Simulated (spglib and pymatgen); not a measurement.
A powder of MnCu₂SnTe₄ is tetragonal.

Simulated powder pattern, Cu Kα, λ = 1.54184 Å (kinematic, ideal powder, no thermal factors, no anomalous dispersion; the 18 strongest lines at most, above 1 %, up to 2θ = 90°):

```
2θ (°)  I/Imax (%)
------  ----------
24.89          100
28.81          3.1
33.12          2.5
35.50          3.0
41.20           25
41.22           47
48.74           31
48.77           14
59.68          7.9
59.74          3.1
65.68          6.0
65.71           10
75.11           15
75.15          6.1
80.55          6.5
80.57          2.9
89.45          2.5
89.50          3.9
```

### Question
Assign Miller indices and find the cell.

### Answer
Centring I, a = b = 6.1969 Å, c = 12.3831 Å, α = β = γ = 90.00°. Lines: 24.89° (112), 28.81° (200), 33.12° (211), 35.50° (114), 41.20° (220), 41.22° (204), 48.74° (312), 48.77° (116), 59.68° (400), 59.74° (008), 65.68° (332), 65.71° (316), 75.11° (424), 75.15° (228), 80.55° (512), 80.57° (336), 89.45° (440), 89.50° (408). The structure behind the pattern has space group I-42m (No. 121); the lines alone need not fix it.

Structure: Materials Project mp-1025532, relaxed with DFT. Worked out with spglib and pymatgen to 0.01 Å.
